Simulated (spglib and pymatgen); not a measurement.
```yaml
crystal:
  lattice:
    - [0.00000, 5.70080, 5.70080]
    - [5.70080, 0.00000, 5.70080]
    - [5.70080, 5.70080, 0.00000]
  atoms:
    - { symbol: Rb, position: [0.75000, 0.75000, 0.75000] }
    - { symbol: Rb, position: [0.25000, 0.25000, 0.25000] }
    - { symbol: Rb, position: [0.50000, 0.50000, 0.50000] }
    - { symbol: Sb, position: [0.00000, 0.00000, 0.00000] }
    - { symbol: Cl, position: [0.76856, 0.23144, 0.23144] }
    - { symbol: Cl, position: [0.23144, 0.76856, 0.76856] }
    - { symbol: Cl, position: [0.23144, 0.76856, 0.23144] }
    - { symbol: Cl, position: [0.76856, 0.23144, 0.76856] }
    - { symbol: Cl, position: [0.23144, 0.23144, 0.76856] }
    - { symbol: Cl, position: [0.76856, 0.76856, 0.23144] }
```

Compute the reciprocal basis b1, b2, b3 (a_i·b_j = 2π δ_ij).

rows in 1/Å:
```
-0.5511   0.5511   0.5511
 0.5511  -0.5511   0.5511
 0.5511   0.5511  -0.5511
```

Zone volume 0.6694 Å⁻³.

How many irreducible k-points remain of a Γ-centred 7×7×7 mesh, with time reversal?

20 of 343.

Coordinates from mp-1110728 of the Materials Project (computed, not measured). By spglib and pymatgen, symprec 0.01 Å.
